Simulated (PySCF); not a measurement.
Gas-phase reaction: 3 SiH2(NH2)2 + 3 SiH4 → 6 NH3 + 2 c-Si3H6

Energies from PySCF, thermal terms from the rigid-rotor harmonic-oscillator model, ideal gas at 1 bar. † marks an energy on the PBE0/def2-TZVP geometry and frequencies; other levels use their own. 6-31G* has spherical d functions here. All species are closed-shell singlets. B3LYP is the form with VWN-RPA correlation. SiH2(NH2)2, c-Si3H6: computed as isolated molecules; such fragments, hydroxides, amides, oligomers or adducts are transient or little studied in the gas.

ωB97X-V/def2-TZVP† gives ΔH°(298 K) = 633 kJ.

Problem. What do PBE0/def2-SVP†, B3LYP/6-31G*, M06-2X/def2-TZVP† give?

Solution. PBE0/def2-SVP†: 543 kJ; B3LYP/6-31G*: 612 kJ; M06-2X/def2-TZVP†: 672 kJ. For scale, ΔH°(298 K) is 633 kJ at this level, 652 kJ at ωB97M-V/def2-TZVP†, and runs from 503 to 1152 kJ over the 20 levels computed.
